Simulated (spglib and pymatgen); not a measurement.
```cif
data_In16O24
_chemical_formula_sum 'In16 O24'
_space_group_name_H-M_alt 'Pbca'
_space_group_IT_number 61
_space_group_name_Hall '-P 2ac 2ab'
_cell_length_a 5.52750
_cell_length_b 5.70446
_cell_length_c 15.97002
_cell_angle_alpha 90.000
_cell_angle_beta 90.000
_cell_angle_gamma 90.000
loop_
_atom_site_label
_atom_site_type_symbol
_atom_site_symmetry_multiplicity
_atom_site_Wyckoff_symbol
_atom_site_fract_x
_atom_site_fract_y
_atom_site_fract_z
_atom_site_occupancy
In1 In 8 c 0.00003 0.20398 0.07057 1
In2 In 8 c 0.00227 0.25808 0.31821 1
O1 O 8 c 0.14078 0.12322 0.20184 1
O2 O 8 c 0.29424 0.47693 0.37548 1
O3 O 8 c 0.35301 0.34220 0.05237 1
```

Task: How many optical modes are there at Γ, of which symmetry, and which show in IR and Raman spectra?

Result: Point group mmm, 40 atoms in the primitive cell, 120 modes. Γ = 15Ag + 15B1g + 15B2g + 15B3g + 15Au + 15B1u + 15B2u + 15B3u. Acoustic: B1u + B2u + B3u. IR active: 14B1u + 14B2u + 14B3u. Raman active: 15Ag + 15B1g + 15B2g + 15B3g. Silent: 15Au. (Labels as in phonopy's character tables, standard setting.)

The structure is the DFT-relaxed one (GGA, GGA+U or r2SCAN) of Materials Project entry mp-1194571. (spglib and pymatgen; tolerance 0.01 Å.)
